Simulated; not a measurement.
Input (RI-MP2/aug-cc-pVTZ):
A basis named .json is the Basis Set Exchange file of that set.

Input for the program:
```yaml
crystal:
  periodic: [false, false, false]
  atoms:
    - {symbol: F, position_ang: [2.00227557, 0.56297904, 0.20717818]}
    - {symbol: C, position_ang: [0.70143889, 0.27761362, 0.08660147]}
    - {symbol: C, position_ang: [-0.31966721, 1.10845333, 0.17595132]}
    - {symbol: C, position_ang: [-1.57362914, 0.31491680, -0.03071543]}
    - {symbol: O, position_ang: [-1.14134180, -1.04171331, -0.24382719]}
    - {symbol: C, position_ang: [0.27699489, -1.12998021, -0.18202879]}
    - {symbol: H, position_ang: [-0.28214297, 2.16986009, 0.36313685]}
    - {symbol: H, position_ang: [-2.14569109, 0.64937507, -0.90382023]}
    - {symbol: H, position_ang: [-2.24052591, 0.34543763, 0.83862131]}
    - {symbol: H, position_ang: [0.68141310, -1.50960756, -1.12846102]}
    - {symbol: H, position_ang: [0.58637662, -1.81419128, 0.61768561]}
basis:
  gaussian:
    orbitals: aug-cc-pVTZ
    fitting: {mean_field: def2-universal-jkfit, correlation: aug-cc-pVTZ-RIFIT.json}
magnetization: {spin_polarized: false}
correlation: {method: mp2, electrons: outside_noble_gas}
```

End of the output:

```
integrals: 0.66 GiB planned
544 factors; integrals over basis functions are off by at most 9.1e-1 eV
mean field: 1.42 GiB planned
mean field evaluation 1: about -8942.4226 eV, gradient 3.8e1 eV
mean field evaluation 2: about -8945.4133 eV, gradient 1.8e1 eV
mean field evaluation 4: about -8946.0578 eV, gradient 1.3e0 eV
mean field evaluation 8: about -8946.0610 eV, gradient 2.1e-6 eV
mean field -8946.06099094 eV, -328.7616775590 hartree, gradient 2.1e-6 eV, S^2 0.000000; 0 other end points of the search recorded, 0 dependent functions left out
6 core orbitals not correlated
866 factors; their error is unknown
reference -8946.06099094 eV, -328.7616775590 hartree; 17, 17 occupied and 368, 368 virtual orbitals, 866 factors
second order -31.18633801 eV of doubles, -0.00000000 eV of singles
Total energy: -8977.24732895 eV, -329.9077543420 hartree
```
